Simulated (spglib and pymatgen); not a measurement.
Simulated powder pattern, Cu Kα, λ = 1.54184 Å (kinematic, ideal powder, no thermal factors, no anomalous dispersion; the 14 strongest lines at most, above 1 %, up to 2θ = 90°):

```
2θ (°)  I/Imax (%)
------  ----------
33.52           67
35.68           92
36.20           37
38.48           89
41.59          100
48.13           75
61.14           18
61.68           29
63.24           40
70.44           23
74.44           22
81.37           16
81.54           15
85.25           23
```

**Question.** Which structure gives this pattern?
(A) ZrAsRu, P-62m (No. 189), a = b = 6.6014 Å, c = 3.9189 Å, α = β = 90.00°, γ = 120.00°
(B) Zr(Ni2As)2, P4₂/mnm (No. 136), a = b = 7.0278 Å, c = 3.7256 Å, α = β = γ = 90.00°
(C) ZrTiAs, I4/mmm (No. 139), a = b = 3.7810 Å, c = 14.8901 Å, α = β = γ = 90.00°
(D) ZrTiSe4, P2/m (No. 10), a = 6.3979 Å, b = 3.6794 Å, c = 6.6608 Å, α = γ = 90.00°, β = 90.21°

**Answer.** C, ZrTiAs, I4/mmm (No. 139), a = b = 3.7810 Å, c = 14.8901 Å, α = β = γ = 90.00°

Other candidates: Zr(Ni2As)2, DFT-relaxed, Materials Project mp-1104853; ZrAsRu, DFT-relaxed, Materials Project mp-8221; ZrTiSe4, DFT-relaxed, Materials Project mp-570062.

Coordinates from mp-30147 of the Materials Project (computed, not measured). Analysis: spglib and pymatgen, 0.01 Å.
